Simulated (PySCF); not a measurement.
A structure optimised at PBE-D3(BJ)/def2-SVP, used in a PySCF frequency run:

```xyz
7

Mo     0.0000     0.0000     0.1257
N      0.0000     0.0000     1.8218
H      0.0000     0.0000     2.8480
F      1.8194     0.0000    -0.2986
F     -1.8194     0.0000    -0.2986
Cl     0.0000     2.2406    -0.4561
Cl     0.0000    -2.2406    -0.4561
```

Task: Write its SMILES, formula and point group.

Result: [NH]=[Mo]([F])([F])([Cl])[Cl], Cl2F2HMoN, C2v

Task: What are its rotational constants (standard atomic weights)?

Result: 2.5262, 1.1747, 1.0491 GHz
